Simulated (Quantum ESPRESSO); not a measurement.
Quantum ESPRESSO 7.5, DFT, PBE, plane waves, PseudoDojo 0.5 standard norm-conserving PBE (local tails restored to the Coulomb form): diamond-structure Si, atoms displaced (Si64), 64 atoms. Basis and mesh were picked for this test and aren't claimed converged.

| Property | Result |
|---|---|
| cell | 10.86, 10.86, 10.86 Å; 90, 90, 90° |
| distance to the nearest atom | 2.25 to 2.37 Å |
| task | scf |
| k mesh | gamma |
| ecutwfc | 36 Ry |
| ecutrho | 144 Ry |
| occupations | fixed |
| conv_thr | 6.4e-08 Ry |
| tprnfor | true |
| tstress | false |
| k-point pools (-nk) | 1 |
| diagonalization | david (default) |
| mixing_mode | plain (default) |
| mixing_beta | 0.7 (default) |
| mixing_ndim | 8 (default) |
| k-points computed | 1 |
| bands | 128 |
| electrons | 256 |
| G-vectors of the density | 125996 |
| FFT grid | 80×80×80 |

Hardware: AMD EPYC (Zen 5), 96 cores on 1 socket, no SMT, 12 L3 cache groups; 94 cores' worth of CPU time may be used.

Each time is the median wall time of two to five repeats, run one at a time on the otherwise empty machine; start-up is included. Processes are pinned to neighbouring cores unless said otherwise. Build: conda-forge: Open MPI 5.0, OpenMP, OpenBLAS 0.3.34 (pthreads), FFTW, ScaLAPACK, ELPA. Other compilers and libraries give other times. Scratch files lie in a memory file system. This build's BLAS runs threads of its own beside OpenMP's, on the same cores; «BLAS threads» counts them.

Started as
```bash
OMP_NUM_THREADS=1 mpirun -np 32 pw.x -nk 1 -in pw.in
```
(32 ranks) it takes 3.3 s and 12 SCF iterations.

Predict the time once the run is changed to 8 ranks × 4 threads, 4 BLAS threads.

About 9.1 s (2 runs within 7 %): 2.7× as long. The largest move is in FFTs of H·ψ (vloc_psi): 0.50 s to 3.9 s. The BLAS threads cost time here: 8 ranks × 4 threads, 4 BLAS threads takes 9.1 s and 260 core-seconds of CPU time, the same layout with one BLAS thread 4.8 s and 77. Change in the result: energy under 0.001 meV/atom, forces (largest component) 0.064 meV/Å.
